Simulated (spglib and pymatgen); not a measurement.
Space group C2/m (No. 12); a = 9.1924 Å, b = 7.3343 Å, c = 5.7573 Å, α = γ = 90.00°, β = 113.36°

```tsv
atom	site	symmetry	x	y	z
Sr	4i	m	0.3377	0.0000	0.1447
P	4i	m	0.0129	0.0000	0.3125
P	8j	1	0.1407	0.2532	0.3222
```

Which reflections appear in the electron diffraction pattern down [110]?

one of each Friedel pair, out to 0.59 1/Å (kinematic intensities, thin crystal, no double diffraction; above 0.5 % of the strongest):

| hkl | g (1/Å) | d (Å) | I (%) |
|---|---|---|---|
| 1 -1 -1 | 0.225 | 4.443 | 1.3 |
| 1 -1 1 | 0.294 | 3.406 | 44 |
| 2 -2 0 | 0.361 | 2.768 | 2.5 |
| 2 -2 -1 | 0.362 | 2.765 | 100 |
| 1 -1 -2 | 0.375 | 2.670 | 5.2 |
| 002 | 0.378 | 2.643 | 35 |
| 2 -2 1 | 0.449 | 2.226 | 14 |
| 2 -2 -2 | 0.450 | 2.222 | 2.9 |
| 1 -1 2 | 0.460 | 2.175 | 15 |
| 3 -3 -1 | 0.525 | 1.903 | 4.1 |
| 3 -3 0 | 0.542 | 1.845 | 20 |
| 1 -1 -3 | 0.549 | 1.821 | 15 |
| 003 | 0.568 | 1.762 | 3.4 |
| 3 -3 -2 | 0.575 | 1.740 | 3.1 |
| 2 -2 2 | 0.587 | 1.703 | 0.6 |
| 2 -2 -3 | 0.588 | 1.700 | 6.7 |

The structure is the DFT-relaxed one (GGA, GGA+U or r2SCAN) of Materials Project entry mp-11108. Analysis: spglib and pymatgen, 0.01 Å.
